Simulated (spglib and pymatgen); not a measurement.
Simulated powder pattern, Fe Kα, λ = 1.93735 Å (kinematic, ideal powder, no thermal factors, no anomalous dispersion; the 14 strongest lines at most, above 1 %, up to 2θ = 90°):

| 2θ (°) | I/Imax (%) |
|---|---|
| 15.13 | 16 |
| 32.88 | 8.8 |
| 39.16 | 25 |
| 40.77 | 23 |
| 45.48 | 100 |
| 46.53 | 68 |
| 47.82 | 85 |
| 50.45 | 8.8 |
| 60.45 | 22 |
| 68.94 | 19 |
| 73.43 | 12 |
| 75.41 | 24 |
| 84.17 | 10 |
| 88.32 | 9.0 |

Q: Which structure gives this pattern?
A) Zr5Sb3, P6₃/mcm (No. 193), a = b = 8.4955 Å, c = 5.7813 Å, α = β = 90.00°, γ = 120.00°
B) ZrSe2, P-3m1 (No. 164), a = b = 3.8112 Å, c = 6.3999 Å, α = β = 90.00°, γ = 120.00°
C) Zr3Sb, I-4 (No. 82), a = b = 11.4044 Å, c = 5.7135 Å, α = β = γ = 90.00°
D) ZrGe, Pnma (No. 62), a = 7.0961 Å, b = 3.9151 Å, c = 5.4127 Å, α = β = γ = 90.00°

A: A, Zr5Sb3, P6₃/mcm (No. 193), a = b = 8.4955 Å, c = 5.7813 Å, α = β = 90.00°, γ = 120.00°

Other candidates: Zr3Sb, DFT-relaxed, Materials Project mp-1105139; ZrSe2, DFT-relaxed, Materials Project mp-2076; ZrGe, DFT-relaxed, Materials Project mp-1025513.

Structure: Materials Project mp-2649, relaxed with DFT. By spglib and pymatgen, symprec 0.01 Å.
